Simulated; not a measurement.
Species: C₂H₂Cl₂, SMILES `Cl/C=C\Cl` (charge 0, multiplicity 1), formula C$_{2}$H$_{2}$Cl$_{2}$.

**Question.** How many basis functions does frozen-core CCSD(T)/cc-pVQZ // PBE0-D4/def2-TZVP use, how many core orbitals are frozen, and how many electrons are correlated?

**Answer.** 288 basis functions and 12 frozen orbitals, which leaves 24 correlated electrons. Core time is of the order of minutes.
